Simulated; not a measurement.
Habitual settings against a tight run: NbSi2 (P1, 9 atoms in the cell)

Self-consistent single point.

```
NbSi2
1.0
    4.80621     0.00000     0.00000
   -2.40311     4.16230     0.00000
    0.00000     0.00000     6.58636
Nb Si
3 6
Cartesian
 -1.20084   2.06699   1.10779
  2.44788   0.03086   3.29763
  1.18706   2.06334   5.48619
  2.39387   2.83073   3.29880
 -1.26485   3.49935   5.48015
  1.10128   0.68797   1.11548
  0.02204   1.31272   3.27465
  3.65629   0.66143   5.47754
  1.26971   3.49582   1.10040
```

Method: PBEsol, PAW files made with PBE (plane waves).

Base settings: basis.ecutwfc = 420 eV; kpoints.mp_grid.grid = 6 6 4; hamiltonian.xc = pbesol; hamiltonian.pseudopotentials = {kind: paw} (the program's default PAW files); scf.occupations.method = methfessel_paxton; scf.occupations.width = 0.272 eV.

Tight run (finer mesh or higher cutoff; not a proven limit): basis.ecutwfc: 420 eV → 590 eV; kpoints.mp_grid.grid: 6 6 4 → 9 9 6; scf.convergence.dr2_threshold: default (1e-07 eV) → 1e-09 eV. It gave Fermi level (on the code's own zero) 14.34 eV; pressure -2.86 GPa; largest force (vector length) 0.950 eV/Å.

Quick runs, as changes from the base:
- A: the base itself
- B: basis.ecutwfc: 420 eV → 335 eV; kpoints.mp_grid.grid: 6 6 4 → 2 2 2; scf.occupations.method: methfessel_paxton → fermi_dirac; scf.occupations.width: 0.272 eV → 0.2 eV; scf.convergence.dr2_threshold: default (1e-07 eV) → 0.001 eV
- C: basis.ecutwfc: 420 eV → 210 eV; kpoints.mp_grid.grid: 6 6 4 → 2 2 2; scf.occupations.width: 0.272 eV → 0.2 eV
- D: basis.ecutwfc: 420 eV → 295 eV; kpoints.mp_grid.grid: 6 6 4 → 4 4 4; hamiltonian.xc: pbesol → lda; scf.occupations.method: methfessel_paxton → fermi_dirac [LDA (PW92)]
- E: basis.ecutwfc: 420 eV → 250 eV; kpoints.mp_grid.grid: 6 6 4 → 3 3 3; hamiltonian.xc: pbesol → lda; scf.occupations.method: methfessel_paxton → fermi_dirac; scf.occupations.width: 0.272 eV → 0.136 eV [LDA (PW92)]
- F: basis.ecutwfc: 420 eV → 210 eV; kpoints.mp_grid.grid: 6 6 4 → 4 4 4

Energies are extrapolated to zero smearing width, which holds to low order in the width alone.

Dashes: energy of D, E, another energy zero.

† marks runs with another functional, U, potentials or spin treatment: their distance from the tight run is not a convergence error alone.

The count of work is k-points × plane waves × bands × iterations; it is no time. 

Pressures in the table are the program's without its Pulay estimate, at a fixed set of plane waves; the tight run's value above holds the estimate.

The starting cell comes from a database of computed structures (which also holds hypothetical and non-ambient phases and stackings), without a prior relaxation at this level. Its atoms were displaced at random from the sites of space group no. 180. Spin polarisation is off.

```
run  energy less tight (meV/atom)  pressure less tight (GPa)  largest miss in a force vector (eV/Å)  count of work / tight
---  ----------------------------  -------------------------  -------------------------------------  ---------------------
A                             0.1                       0.00                                  0.028                   0.18
B                           -32.7                      -1.08                                  0.234                  0.011
C                           477.0                     -28.01                                  0.314                 0.0061
D†                              –                      -4.15                                  0.099                  0.049
E†                              –                     -10.79                                  0.060                  0.016
F                           491.7                     -26.71                                  0.050                  0.027
```

Among the runs at the tight run's level, the energy misses run from 0.1 to 491.7 meV/atom.

Keys are those of the program.
